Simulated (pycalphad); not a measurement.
Source of the numbers: pycalphad with the COST 507 light-alloy database (1999); pressure 1 atm. The database dates from 1999; later assessments differ in places, in temperatures and in the compounds included. Amounts are mole fractions of atoms.

Q: Compare equilibrium and Scheil-Gulliver solidification of Al-3.71Zn-14.52Sn (at.%).

A: Both start at the liquidus, 594 °C. In full equilibrium the last liquid goes at 204 °C (range 390 K), and at 202 °C the alloy holds FCC_A1 + BCT_A5. With no diffusion in the solid (Scheil-Gulliver, steps of 2 K) the liquid lasts to an invariant point at 197 °C (range 397 K), where the last 0.17 of it freezes; the solid then holds FCC_A1 0.83, BCT_A5 0.15, HCP_ZN 0.02.

| last step ahead of the change, T (°C) | liquid left there | liquid composition there (at.%) | solids forming below it |
|---|---|---|---|
| 594 | 1.00 | 3.7 Zn, 14.5 Sn | FCC_A1 |
| 200 | 0.17 | 13.8 Zn, 85.0 Sn | FCC_A1 + HCP_ZN |
| 197 | 0.17 | 13.4 Zn, 85.4 Sn | BCT_A5 + FCC_A1 + HCP_ZN |
Solids once formed stay as they are in this model, so peritectic reactions do not proceed; the changes are located to one step.

FCC_A1 is fcc; HCP_ZN is hcp (Zn); BCT_A5 is bct (Sn).
